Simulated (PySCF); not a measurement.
A structure optimised at TPSSh-D3(BJ)/def2-TZVP, used in a PySCF frequency run:

```
C
H 1 1.0935
H 1 1.0993 2 108.52
F 1 1.4066 2 107.46 3 113.98
C 1 1.4765 2 112.00 3 -124.51
H 5 1.0822 1 120.91 2 22.27
H 5 1.0827 6 119.23 1 -175.14
```
Charge 0, spin multiplicity 2.

Q: Write its SMILES and formula.

A: [CH2]CF, C₂H₄F

Q: What are its rotational constants (standard atomic weights)?

A: 40.766, 9.9194, 8.5920 GHz
